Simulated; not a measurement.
**Se on Pt(111): change of the work function**

Wanted: Δφ(θ) for Se/Pt(111), starting from the fcc site.

Program: an electronic-structure code. Level of theory: plane-wave DFT, PBE, built-in PAW. Results are calculated unless marked as measured.

## (1) Starting point

The cell holds 4 atoms: 4 Pt. Its edges and angles: a = 2.772 Å, b = 2.772 Å, c = 24.790 Å, α = 90.0°, β = 90.0°, γ = 60.0°. Vacuum lies along c.

## (2) The clean slab

The bare slab comes first, as the zero from which every change is counted. The two lowest layers are held at bulk places and the upper ones relax. The dipole correction removes the false field that a one-sided slab makes across the periodic vacuum, so each face gets a flat vacuum level of its own.

Contents of input.yaml:

```yaml
crystal:
  lattice:
    - [2.7718585823, 0.0, 0.0]
    - [1.3859292911, 2.4004999479, 0.0]
    - [0.0, 0.0, 24.7896391657]
  atoms:
    - { symbol: Pt, position: [0.0, 0.0, 0.3630549013] }
    - { symbol: Pt, position: [0.3333333333, 0.3333333333, 0.4543516338] }
    - { symbol: Pt, position: [0.6666666667, 0.6666666667, 0.5456483662] }
    - { symbol: Pt, position: [0.0, 0.0, 0.6369450987] }
kpoints:
  mp_grid: { grid: [12, 12, 1] }
hamiltonian:
  xc: pbe
scf:
  occupations: { method: fermi_dirac, width: 0.1 }
  convergence: { dr2_threshold: 1.0e-08 }
efield:
  axis: 3
  dipole_correction: true
  ramp_position: 0.97
  ramp_width: 0.06
relax:
  f_tol: 0.02
  max_steps: 60
  constraints: [{ sites: [0, 1] }]
output:
  write_potential: true
  write_density: true
  volumetric_format: npy
```

The run is started by

```bash
$ dft run input.yaml --threads 4 --pin off --max-ram 16384MiB --backend cpu --events-out ev --progress --plain --runs-dir out
```

Numbers of over 12 decimals in the logs are rounded to 6 here.

The log of the run:

```text
Engine: dft, aarch64-unknown-linux-gnu
Pseudopotentials: kind: paw
Pseudopotential: Pt, paw, valence charge 18, recommended cutoff 420 eV (normal), Pt.paw
Functional definition: PBE
  parameter kappa = 0.804
  parameter beta = 0.066725
  exchange = pbe_x(kappa = kappa, mu = beta*pi^2/3)
  correlation = pbe_c(beta = beta)
Crystal: 4 atoms, lattice volume = 164.946 Å³
Basis set: ecut = 420 eV, 3263 PW (Γ), exchange–correlation on 40×40×360 points (8 copies of the dense FFT grid, shifted against one another)
Bands: 44, of which v1, the nominal top of the filled ones, is band 36 counted from 1 (35 counted from 0)
Symmetry: 6 space group operations
k-points: 19 of 144 (time reversal used)
Non-local potential: Pt, projectors of the file, l = 0: 3, l = 1: 2, l = 2: 2, l = 3: 1
PAW form: soft (Blöchl's): semilocal exchange-correlation on the pseudo side does not see the compensation charge
PAW one-centre angular grid: Pt, 590 points (default); XC on 64 Gauss nodes
Initial density: superposition of atomic densities (neutral atoms: chi_scale 0, normalization atom), corrected by the library's trained network
Initial wavefunctions: pseudopotential atomic-orbital guess
Functional: x = pbe(κ = 0.804, μ = 0.219515), c = pbe(β = 0.066725)
SCF iter   1: F=—  HF=-50090.991717 eV  |F-HF|=—  |Δ(HF+E_count)|=         —  Δρ=5.75e-3  dr2=3.09e-1  ethr=1.77e-3  p=-0.000 e·Å  D=-7.16e-15 V/Å  ΔV_dip=0.00 eV  dr2_dipole=3.81e-7  V_vac-E_F(+/−)=5.23/5.23 eV  ⟨swp⟩=8.8  Hψ=3876  notcnv=0  defer=3
efield: sawtooth ramp at fractional position 0.9700 (set: `efield.ramp_position`, or a place that a band, a saddle search or an elastic batch's reference lends), width 0.0600; the density the first Hamiltonian is built on has a dipole p = -0.000 e·Å; the dipole correction subtracts the counter field D = -7.16e-15 V/Å, which shifts the + side's vacuum level by +0.00 eV against the − side's; the planar-averaged density in the ramp window peaks in size at 7.4e-6 e/Å³
preconditioner: auto → LDOS  [metal: Δε(μ)=0.021 eV  Ē_g=7.789 eV  σ=0.100 eV  W_gap=0.05  n_scr=18 (ndim 8)  ℏωp=18.3 eV  f_vac=0.582  D(μ)=6.47/eV (n_scr^D=38)  β→1.0]
SCF iter   2: F=—  HF=-50090.990102 eV  |F-HF|=—  |Δ(HF+E_count)|=   1.61e-3  Δρ=3.29e-3  dr2=3.42e-2  ethr=4.29e-4  p=-0.000 e·Å  D=-9.35e-6 V/Å  ΔV_dip=0.00 eV  dr2_dipole=9.91e-8  V_vac-E_F(+/−)=5.71/5.71 eV  ⟨swp⟩=2.5  Hψ=1067  notcnv=0  defer=17
SCF iter   3: F=—  HF=-50090.987444 eV  |F-HF|=—  |Δ(HF+E_count)|=   2.66e-3  Δρ=1.41e-3  dr2=2.98e-2  ethr=4.75e-5  p=0.000 e·Å  D=7.75e-6 V/Å  ΔV_dip=-0.00 eV  dr2_dipole=2.74e-8  V_vac-E_F(+/−)=5.60/5.60 eV  ⟨swp⟩=2.6  Hψ=1528  notcnv=0  defer=17
SCF iter   4: F=—  HF=-50090.985222 eV  |F-HF|=—  |Δ(HF+E_count)|=   2.22e-3  Δρ=6.04e-4  dr2=1.66e-3  ethr=4.14e-5  p=-0.000 e·Å  D=-5.42e-7 V/Å  ΔV_dip=0.00 eV  dr2_dipole=9.16e-11  V_vac-E_F(+/−)=5.69/5.69 eV  ⟨swp⟩=2.1  Hψ=1183  notcnv=0  defer=17
SCF iter   5: F=—  HF=-50090.985125 eV  |F-HF|=—  |Δ(HF+E_count)|=   9.70e-5  Δρ=2.71e-4  dr2=8.45e-5  ethr=2.30e-6  p=-0.000 e·Å  D=-3.90e-7 V/Å  ΔV_dip=0.00 eV  dr2_dipole=9.10e-10  V_vac-E_F(+/−)=5.68/5.68 eV  ⟨swp⟩=2.7  Hψ=1289  notcnv=0  defer=17
SCF iter   6: F=—  HF=-50090.985171 eV  |F-HF|=—  |Δ(HF+E_count)|=   4.56e-5  Δρ=4.16e-5  dr2=6.87e-6  ethr=1.17e-7  p=-0.000 e·Å  D=-3.58e-7 V/Å  ΔV_dip=0.00 eV  dr2_dipole=4.46e-10  V_vac-E_F(+/−)=5.66/5.66 eV  ⟨swp⟩=2.3  Hψ=1289  notcnv=0  defer=17
SCF iter   7: F=—  HF=-50090.985173 eV  |F-HF|=—  |Δ(HF+E_count)|=   1.85e-6  Δρ=1.19e-5  dr2=1.38e-7  ethr=9.54e-9  p=-0.000 e·Å  D=-5.42e-8 V/Å  ΔV_dip=0.00 eV  dr2_dipole=9.52e-11  V_vac-E_F(+/−)=5.66/5.66 eV  ⟨swp⟩=2.1  Hψ=1237  notcnv=0  defer=15
SCF iter   8: F=-50090.985173 eV  HF=-50090.985173 eV  |F-HF|=5.49e-8  |Δ(HF+E_count)|=   2.85e-7  Δρ=3.95e-6  dr2=8.81e-9  ethr=1.39e-11  p=-0.000 e·Å  D=-3.69e-9 V/Å  ΔV_dip=0.00 eV  dr2_dipole=1.60e-11  V_vac-E_F(+/−)=5.66/5.66 eV  ⟨swp⟩=8.6  Hψ=6861  notcnv=0
SCF 1 converged in 8 iterations: F = -50090.985173 eV  dr2 = 8.81e-9
  greatest PAW one-centre occupation: 1.000 electrons in one spin orbital (limit 2), on the Pt atom at site 2 (counted from 0), in its partial waves of l = 0
relax step   1: F+E_penalty+E_count = -50090.98517332 eV  Δ(F+E_penalty+E_count) = +0.000e0 eV  max|allowed force component| = 4.882e-1 eV/Å  Δτ_max = 0.0000 Å  (8 SCF iters, accepted)
Initial density: handed on by an earlier stage of this run
Initial wavefunctions: those handed on with the density
iter 1 solved again at ethr=6.41e-4 eV; its pass at ethr=3.10e-3 eV (dr2=4.62e-1 eV) is discarded
SCF iter   1: F=—  HF=-50091.029097 eV  |F-HF|=—  |Δ(HF+E_count)|=         —  Δρ=1.16e-2  dr2=4.80e-1  ethr=6.41e-4  p=0.000 e·Å  D=2.66e-7 V/Å  ΔV_dip=-0.00 eV  dr2_dipole=1.45e-1  V_vac-E_F(+/−)=5.71/5.71 eV  ⟨swp⟩=1.3  Hψ=3370  notcnv=0  defer=8
efield: sawtooth ramp at fractional position 0.9700 (set: `efield.ramp_position`, or a place that a band, a saddle search or an elastic batch's reference lends), width 0.0600; the density the first Hamiltonian is built on has a dipole p = 0.000 e·Å; the dipole correction subtracts the counter field D = 2.66e-7 V/Å, which shifts the + side's vacuum level by -0.00 eV against the − side's; the planar-averaged density in the ramp window peaks in size at 3.0e-6 e/Å³
preconditioner: auto → LDOS  [metal: Δε(μ)=0.019 eV  Ē_g=7.721 eV  σ=0.100 eV  W_gap=0.05  n_scr=18 (ndim 8)  ℏωp=18.3 eV  f_vac=0.575  D(μ)=6.64/eV (n_scr^D=50)  β→1.0]
SCF iter   2: F=—  HF=-50091.023852 eV  |F-HF|=—  |Δ(HF+E_count)|=   5.24e-3  Δρ=5.67e-3  dr2=1.45e-1  ethr=6.41e-4  p=0.004 e·Å  D=4.87e-3 V/Å  ΔV_dip=-0.12 eV  dr2_dipole=2.41e-2  V_vac-E_F(+/−)=5.55/5.67 eV  ⟨swp⟩=2.2  Hψ=1413  notcnv=0  defer=8
SCF iter   3: F=—  HF=-50091.004026 eV  |F-HF|=—  |Δ(HF+E_count)|=   1.98e-2  Δρ=2.86e-3  dr2=4.20e-2  ethr=2.02e-4  p=-0.007 e·Å  D=-7.20e-3 V/Å  ΔV_dip=0.18 eV  dr2_dipole=8.42e-5  V_vac-E_F(+/−)=5.86/5.68 eV  ⟨swp⟩=2.5  Hψ=1442  notcnv=0  defer=8
SCF iter   4: F=—  HF=-50090.997103 eV  |F-HF|=—  |Δ(HF+E_count)|=   6.92e-3  Δρ=9.64e-4  dr2=2.01e-3  ethr=5.84e-5  p=-0.003 e·Å  D=-3.38e-3 V/Å  ΔV_dip=0.08 eV  dr2_dipole=4.64e-5  V_vac-E_F(+/−)=5.76/5.68 eV  ⟨swp⟩=2.2  Hψ=1278  notcnv=0  defer=9
SCF iter   5: F=—  HF=-50090.996566 eV  |F-HF|=—  |Δ(HF+E_count)|=   5.37e-4  Δρ=2.91e-4  dr2=3.62e-4  ethr=2.79e-6  p=-0.003 e·Å  D=-2.80e-3 V/Å  ΔV_dip=0.07 eV  dr2_dipole=2.93e-5  V_vac-E_F(+/−)=5.74/5.68 eV  ⟨swp⟩=2.4  Hψ=1502  notcnv=0  defer=14
[...]
SCF iter   5: F=—  HF=-50091.007567 eV  |F-HF|=—  |Δ(HF+E_count)|=   1.08e-4  Δρ=1.80e-4  dr2=2.14e-4  ethr=1.16e-6  p=-0.001 e·Å  D=-7.97e-4 V/Å  ΔV_dip=0.02 eV  dr2_dipole=3.83e-6  V_vac-E_F(+/−)=5.69/5.67 eV  ⟨swp⟩=3.1  Hψ=1402  notcnv=0  defer=18
SCF iter   6: F=—  HF=-50091.007565 eV  |F-HF|=—  |Δ(HF+E_count)|=   1.81e-6  Δρ=9.20e-5  dr2=5.87e-5  ethr=2.97e-7  p=-0.001 e·Å  D=-1.00e-3 V/Å  ΔV_dip=0.02 eV  dr2_dipole=6.27e-8  V_vac-E_F(+/−)=5.70/5.67 eV  ⟨swp⟩=1.1  Hψ=836  notcnv=0  defer=18
SCF iter   7: F=—  HF=-50091.007553 eV  |F-HF|=—  |Δ(HF+E_count)|=   1.18e-5  Δρ=3.49e-5  dr2=1.06e-5  ethr=8.15e-8  p=-0.001 e·Å  D=-1.10e-3 V/Å  ΔV_dip=0.03 eV  dr2_dipole=8.90e-8  V_vac-E_F(+/−)=5.70/5.67 eV  ⟨swp⟩=1.2  Hψ=849  notcnv=0  defer=18
SCF iter   8: F=—  HF=-50091.007547 eV  |F-HF|=—  |Δ(HF+E_count)|=   6.41e-6  Δρ=1.21e-5  dr2=9.31e-7  ethr=1.47e-8  p=-0.001 e·Å  D=-1.07e-3 V/Å  ΔV_dip=0.03 eV  dr2_dipole=4.31e-9  V_vac-E_F(+/−)=5.70/5.67 eV  ⟨swp⟩=1.3  Hψ=862  notcnv=0  defer=18
SCF iter   9: F=—  HF=-50091.007565 eV  |F-HF|=—  |Δ(HF+E_count)|=   1.86e-5  Δρ=4.45e-6  dr2=4.79e-8  ethr=1.29e-9  p=-0.001 e·Å  D=-1.05e-3 V/Å  ΔV_dip=0.03 eV  dr2_dipole=1.77e-11  V_vac-E_F(+/−)=5.70/5.67 eV  ⟨swp⟩=2.0  Hψ=1206  notcnv=0  defer=17
SCF iter  10: F=-50091.007565 eV  HF=-50091.007565 eV  |F-HF|=8.49e-9  |Δ(HF+E_count)|=   3.09e-8  Δρ=1.25e-6  dr2=6.34e-9  ethr=1.39e-11  p=-0.001 e·Å  D=-1.05e-3 V/Å  ΔV_dip=0.03 eV  dr2_dipole=6.37e-10  V_vac-E_F(+/−)=5.70/5.67 eV  ⟨swp⟩=10.8  Hψ=6133  notcnv=0
SCF 3 converged in 10 iterations: F = -50091.007565 eV  dr2 = 6.34e-9
relax step   3: F+E_penalty+E_count = -50091.00756550 eV  Δ(F+E_penalty+E_count) = -1.103e-2 eV  max|allowed force component| = 7.115e-2 eV/Å  Δτ_max = 0.0918 Å  (10 SCF iters, accepted)
SCF iter   1: F=—  HF=-50091.008192 eV  |F-HF|=—  |Δ(HF+E_count)|=         —  Δρ=8.74e-4  dr2=5.06e-3  ethr=8.17e-5  p=-0.001 e·Å  D=-1.05e-3 V/Å  ΔV_dip=0.03 eV  dr2_dipole=1.69e-3  V_vac-E_F(+/−)=5.70/5.68 eV  ⟨swp⟩=2.1  Hψ=1462  notcnv=0  defer=18
efield: sawtooth ramp at fractional position 0.9700 (set: `efield.ramp_position`, or a place that a band, a saddle search or an elastic batch's reference lends), width 0.0600; the density the first Hamiltonian is built on has a dipole p = -0.001 e·Å; the dipole correction subtracts the counter field D = -1.05e-3 V/Å, which shifts the + side's vacuum level by +0.03 eV against the − side's; the planar-averaged density in the ramp window peaks in size at 2.0e-6 e/Å³
preconditioner: auto → LDOS  [metal: Δε(μ)=0.023 eV  Ē_g=7.759 eV  σ=0.100 eV  W_gap=0.06  n_scr=18 (ndim 8)  ℏωp=18.3 eV  f_vac=0.578  D(μ)=6.69/eV (n_scr^D=50)  β→1.0]
SCF iter   2: F=—  HF=-50091.008116 eV  |F-HF|=—  |Δ(HF+E_count)|=   7.63e-5  Δρ=3.88e-4  dr2=1.13e-3  ethr=7.03e-6  p=-0.001 e·Å  D=-6.34e-4 V/Å  ΔV_dip=0.02 eV  dr2_dipole=3.13e-4  V_vac-E_F(+/−)=5.69/5.67 eV  ⟨swp⟩=2.1  Hψ=1263  notcnv=0  defer=18
SCF iter   3: F=—  HF=-50091.008027 eV  |F-HF|=—  |Δ(HF+E_count)|=   8.81e-5  Δρ=2.54e-4  dr2=3.19e-4  ethr=1.57e-6  p=-0.002 e·Å  D=-1.78e-3 V/Å  ΔV_dip=0.04 eV  dr2_dipole=1.14e-6  V_vac-E_F(+/−)=5.72/5.67 eV  ⟨swp⟩=2.1  Hψ=1334  notcnv=0  defer=18
SCF iter   4: F=—  HF=-50091.007979 eV  |F-HF|=—  |Δ(HF+E_count)|=   4.87e-5  Δρ=5.52e-5  dr2=1.73e-5  ethr=4.43e-7  p=-0.001 e·Å  D=-1.25e-3 V/Å  ΔV_dip=0.03 eV  dr2_dipole=8.32e-7  V_vac-E_F(+/−)=5.70/5.67 eV  ⟨swp⟩=2.6  Hψ=1384  notcnv=0  defer=18
SCF iter   5: F=—  HF=-50091.007980 eV  |F-HF|=—  |Δ(HF+E_count)|=   1.25e-6  Δρ=2.60e-5  dr2=4.55e-6  ethr=2.40e-8  p=-0.001 e·Å  D=-1.28e-3 V/Å  ΔV_dip=0.03 eV  dr2_dipole=1.21e-7  V_vac-E_F(+/−)=5.70/5.67 eV  ⟨swp⟩=2.7  Hψ=1356  notcnv=0  defer=18
SCF iter   6: F=—  HF=-50091.007983 eV  |F-HF|=—  |Δ(HF+E_count)|=   2.75e-6  Δρ=1.36e-5  dr2=1.32e-6  ethr=6.32e-9  p=-0.001 e·Å  D=-1.27e-3 V/Å  ΔV_dip=0.03 eV  dr2_dipole=2.79e-9  V_vac-E_F(+/−)=5.70/5.67 eV  ⟨swp⟩=1.2  Hψ=826  notcnv=0  defer=18
SCF iter   7: F=—  HF=-50091.007983 eV  |F-HF|=—  |Δ(HF+E_count)|=   1.03e-7  Δρ=5.23e-6  dr2=2.30e-7  ethr=1.84e-9  p=-0.001 e·Å  D=-1.26e-3 V/Å  ΔV_dip=0.03 eV  dr2_dipole=3.75e-9  V_vac-E_F(+/−)=5.70/5.67 eV  ⟨swp⟩=1.2  Hψ=830  notcnv=0  defer=18
SCF iter   8: F=—  HF=-50091.007983 eV  |F-HF|=—  |Δ(HF+E_count)|=   2.13e-8  Δρ=1.98e-6  dr2=1.77e-8  ethr=3.19e-10  p=-0.001 e·Å  D=-1.27e-3 V/Å  ΔV_dip=0.03 eV  dr2_dipole=2.49e-10  V_vac-E_F(+/−)=5.70/5.67 eV  ⟨swp⟩=1.3  Hψ=909  notcnv=0  defer=18
SCF iter   9: F=-50091.007983 eV  HF=-50091.007983 eV  |F-HF|=3.28e-9  |Δ(HF+E_count)|=   1.65e-8  Δρ=5.76e-7  dr2=7.83e-10  ethr=1.39e-11  p=-0.001 e·Å  D=-1.27e-3 V/Å  ΔV_dip=0.03 eV  dr2_dipole=4.15e-12  V_vac-E_F(+/−)=5.70/5.67 eV  ⟨swp⟩=9.9  Hψ=5738  notcnv=0
SCF 4 converged in 9 iterations: F = -50091.007983 eV  dr2 = 7.83e-10
relax step   4: F+E_penalty+E_count = -50091.00798290 eV  Δ(F+E_penalty+E_count) = -4.174e-4 eV  max|allowed force component| = 3.487e-4 eV/Å  Δτ_max = 0.0131 Å  (9 SCF iters, accepted)
NSCF: frozen V_eff on 19 k-points
the band table was solved once a step of the walk had ended and its energy, with any forces and stress, was formed, with the checks that follow a solve (4584 applications of the Hamiltonian). They found nothing against the state; the energy, forces and stress were not computed again (output.eigenvalues in the input reference)
SCF converged after 9 iterations
Free energy (F): -50091.007983 eV
Harris-Foulkes:  -50091.007983 eV  (|F-HF|=3.28e-9)
Internal energy: -50090.790083 eV  (E = F + TS)
E sigma→0 (E₀):  -50090.899033 eV
Entropy (-TS):   -0.217900 eV (-54.475 meV/atom)
Fermi energy:    4.900471 eV
Dipole field:    D = -0.001269 V/Å  (p = -0.001156 e·Å, saw-weighted, corrected)
Work function:   Φ+ = 5.7030 eV   Φ− = 5.6716 eV
Levels:          The Fermi level and band energies are counted from a zero that moves with the ramp; work functions are not
--- Per-component energies (eV) ---
  E_band       = -1818.910560
  E_kinetic    = 2546.761399
  E_local      = -123966.042925  (includes V_loc(G=0)·N_el)
  E_nonlocal   = 800.189997
  E_hartree    = 60581.101335
  E_xc         = -1044.614578
  E_vxc        = -1207.827318  (∫ρ·V_xc dr)
  E_paw        = -37816.082999  (= ΣΔE_a)
  E_vpaw       = -1154.195293  (= ΣTr[D̂ρ^β])
  E_aug_tail   = 0.000812  (compensation charges beyond the density's cutoff)
  E_efield     = 0.000001  (sawtooth field / dipole correction)
  E_vefield    = 0.003642  (∫n·V_field dr)
  E_ewald      = 48807.896875
  E_smearing   = -0.217900  (= −TS)
  E_closure    = -0.000000  (closes the sum)
  Σ components = -50091.007983   (vs F -50091.007983, Δ=0.00e0)
--- Forces (eV/Å), atoms counted from 1 ---
  atom   1  Pt    -0.00000000    -0.00000000    -0.48014120
  atom   2  Pt     0.00000000    -0.00000000     0.47992532
  atom   3  Pt    -0.00000000    -0.00000000     0.00034872
  atom   4  Pt     0.00000000     0.00000000    -0.00014185
  max |Σ_I F_I| component: 9.01e-6 eV/Å
--- Band table (eV; the first three rows and the last of 19) ---
  k-point 0: bands = [... 32 lower, 3.3721, 3.7295, 3.7295, 4.4538, 4.4538, 4.4677, 4.8736, 4.8736, ... 4 higher]
  k-point 1: bands = [... 32 lower, 3.2564, 3.5694, 3.7370, 3.8498, 4.2372, 4.4477, 4.8839, 5.4119, ... 4 higher]
  k-point 2: bands = [... 32 lower, 3.0456, 3.1540, 3.4980, 3.7132, 4.4250, 4.6025, 4.9064, 6.3631, ... 4 higher]
  k-point 18: bands = [... 32 lower, 4.2535, 4.5924, 4.6084, 4.6216, 9.8513, 9.8824, 9.8903, 10.6257, ... 4 higher]
--- Relaxed structure (4 steps of the walk, 4 accepted, 0 SCFs on fresh bases) ---
  F+E_penalty+E_count = -50091.00798290 eV   max|allowed force component| = 3.487e-4 eV/Å
  atoms:
    - { symbol: Pt, position: [0.0, 0.0, 0.363055] }
    - { symbol: Pt, position: [0.333333, 0.333333, 0.454352] }
    - { symbol: Pt, position: [0.666667, 0.666667, 0.547405] }
    - { symbol: Pt, position: [1.786073762132227e-18, -8.930368810661091e-19, 0.641619] }
```

Run time: 17 s. Hardware: 4 threads of Arm Neoverse V1, shared host; peak memory 0.49 GiB.

The steps of the relaxation:

```
step  energy less that of the first step (eV)  largest force component (eV/Å)
   1                                   0.0000                          0.4882
   2                                  -0.0114                          0.3306
   3                                  -0.0224                          0.0711
   4                                  -0.0228                          0.0003
```

The run keeps the 6 symmetry operations that it works with, so distortions that break them were not tested.

The atoms that moved most (Å):

```
atom     dx     dy     dz  length
 Pt4  0.000  0.000  0.116   0.116
 Pt3  0.000  0.000  0.044   0.044
```

The relaxed structure:

```cif
data_structure
_symmetry_space_group_name_H-M 'P 1'
_symmetry_Int_Tables_number 1
_cell_length_a 2.7719
_cell_length_b 2.7719
_cell_length_c 24.7896
_cell_angle_alpha 90.000
_cell_angle_beta 90.000
_cell_angle_gamma 60.000
_cell_volume 164.95
loop_
_atom_site_label
_atom_site_type_symbol
_atom_site_fract_x
_atom_site_fract_y
_atom_site_fract_z
_atom_site_occupancy
Pt1 Pt 0.00000 0.00000 0.36305 1
Pt2 Pt 0.33333 0.33333 0.45435 1
Pt3 Pt 0.66667 0.66667 0.54741 1
Pt4 Pt 0.00000 0.00000 0.64162 1
```

This step gave:

```yaml
energy_at_zero_smearing: -50090.8990 eV
work_function_upper_face: 5.703 eV
work_function_lower_face: 5.672 eV
dipole_along_the_normal: -0.001156 e·Å
step_between_the_vacuum_levels: 0.03145 eV
```

Running mean over 2.263 Å of the planar mean; the ramp of the sawtooth is left out. Electron's electrostatic potential energy less the Fermi level against z:

z (Å), electron's electrostatic potential energy less the Fermi level (eV) and a bar from the least value:
```
        4        5.7 ##############################
        5        5.7 ##############################
        6        5.6 ##############################
        7        4.6 ############################
        8       -5.0 ############
        9      -11.6 #
       10      -12.1 
       11      -12.2 
       12      -11.8 #
       13      -11.9 
       14      -11.8 #
       15      -11.2 ##
       16      -11.3 #
       17       -3.7 ##############
       18        4.9 #############################
       19        5.7 ##############################
       20        5.7 ##############################
       21        5.7 ##############################
```

The relaxation took 4 steps and lowered the energy by 0.023 eV; the largest force on the free atoms ends at 3.5e-4 eV/Å.

The work function of the upper face is 5.70 eV.

(Continued in part 2 of 4.)

[Logs are printed without paths, hosts, clocks, repeated set-up lines and the standing remarks that a program may print on its own settings, such as how far it seeks lower states.]

[Hosts, paths, dates, database ids (printed as entryN), source tags and the programs' standing remarks are cut or masked in the printed files.]

[Maps of the electrostatic potential energy from the program leave out the sawtooth potential of an applied field or a dipole correction, so their vacuum need not be flat; planar profiles and work functions include it.]
